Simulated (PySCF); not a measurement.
Gas-phase reaction: SiCl3F + F → SiCl2F2 + Cl

Energies from PySCF, thermal terms from the rigid-rotor harmonic-oscillator model, ideal gas at 1 bar. † marks an energy on the PBE0/def2-TZVP geometry and frequencies; other levels use their own. MP2 freezes the core. 6-31G* has spherical d functions here. Open shells (unrestricted): F (multiplicity 2), Cl (multiplicity 2); the rest are closed-shell singlets. Spin-orbit splitting is ignored; it lowers the true energy and changes the entropy of F, Cl. MP2 isn't extrapolated to the basis-set limit.

LDA/def2-TZVP† gives ΔH°(298 K) = -217 kJ.

Task: What do HF/6-31G*, PBE0/def2-TZVP, MP2/def2-TZVPP† give?

Result: HF/6-31G*: -152 kJ; PBE0/def2-TZVP: -176 kJ; MP2/def2-TZVPP†: -200 kJ. For scale, ΔH°(298 K) is -217 kJ at this level, -182 kJ at ωB97M-V/def2-TZVP†, and runs from -217 to -149 kJ over the 20 levels computed.
